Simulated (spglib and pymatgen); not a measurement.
This cell was written in a non-standard basis with a shifted origin.

```
CELL_PARAMETERS angstrom
      8.10447   -11.70842    15.62434
      7.86769   -17.47464    24.70281
      4.80246    -1.49789    -2.58915
ATOMIC_POSITIONS crystal
  Ba 0.23525 0.46301 0.05222
  Fe 0.43041 0.26785 0.45464
  Fe 0.04009 0.65817 0.64980
  La 0.59983 0.09843 0.86993
  La 0.87067 0.82759 0.23451
  O  0.52115 0.67711 0.65927
  O  0.94935 0.24891 0.94517
  O  0.82341 0.87485 0.75814
  O  0.64709 0.05117 0.34630
  O  0.23525 0.46301 0.55222
  O  0.94935 0.24891 0.44517
  O  0.52115 0.67711 0.15927
```

Task: Find the space group, the conventional cell and the occupied Wyckoff positions.

Result: Tetragonal, point group 4/mmm, Pearson symbol tI24; the primitive cell holds 12 atoms. Sites, in one of the equivalent choices of origin:

Space group I4/mmm (No. 139); a = b = 4.0007 Å, c = 20.7578 Å, α = β = γ = 90.00°

| atom | site | symmetry | x | y | z |
|---|---|---|---|---|---|
| Ba | 2b | 4/mmm | 0.0000 | 0.0000 | 0.5000 |
| La | 4e | 4mm | 0.0000 | 0.0000 | 0.3177 |
| Fe | 4e | 4mm | 0.0000 | 0.0000 | 0.0976 |
| O | 4e | 4mm | 0.0000 | 0.0000 | 0.2059 |
| O | 8g | 2mm. | 0.0000 | 0.5000 | 0.1071 |
| O | 2a | 4/mmm | 0.0000 | 0.0000 | 0.0000 |

Structure: Materials Project mp-1227917, relaxed with DFT. Analysis: spglib and pymatgen, 0.01 Å.
